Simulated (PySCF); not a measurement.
Constitutional and geometric isomers with formula C3H8O. Isolated molecules, 0 K electronic values unless said otherwise. One relaxed conformer stands for each flexible species; it need not be the lowest. Strings in code marks are SMILES.

The numbers are results of PySCF with PBE-D3(BJ)/def2-TZVP // B3LYP-D3(BJ)/def2-TZVP, not measurements. All candidates: neutral, multiplicity 1. 

| Item | Value |
|---|---|
| HOMO–LUMO gap | 6.28 eV |
| HOMO | -5.73 eV |

Problem. Name which member has these values.
A. `CCCO` (C–C–C–O torsion -178°, C–C–O–H torsion -59°)
B. `CCOC` (C–C–O–C torsion 73°)
C. `CC(C)O` (C–C–O–H torsion 178°)

Solution. B, `CCOC` (C–C–O–C torsion 73°). The others give `CCCO` (C–C–C–O torsion -178°, C–C–O–H torsion -59°): 6.34 eV, -6.10 eV; `CC(C)O` (C–C–O–H torsion 178°): 6.23 eV, -6.09 eV
